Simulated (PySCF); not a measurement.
Input for PySCF:
```python
from pyscf import gto, scf, tdscf

mol = gto.Mole()
mol.atom = '''
    F     1.53116293   -0.01509134    0.05841635
    Si    0.00000000   -0.00000000   -0.00000000
    F    -0.75429225    1.33373056    0.01749595
    F    -0.77687067   -1.31863923   -0.07591231
'''
mol.basis = '6-31g*'
mol.charge = 1
mol.verbose = 3
mol.build()

mf = scf.RHF(mol)
mf.kernel()
td = mf.TDA()
td.nstates = 15
td.kernel()
td.analyze()
```

Problem. What HOMO energy does PySCF with HF/6-31G*, TDA give?

Solution. -26.03 eV

Problem. Give the total energy at the level HF/6-31G*, TDA.

Solution. -587.0484 Eh

Problem. Estimate the HOMO-LUMO gap that HF/6-31G*, TDA returns for this input.

Solution. 20.26 eV
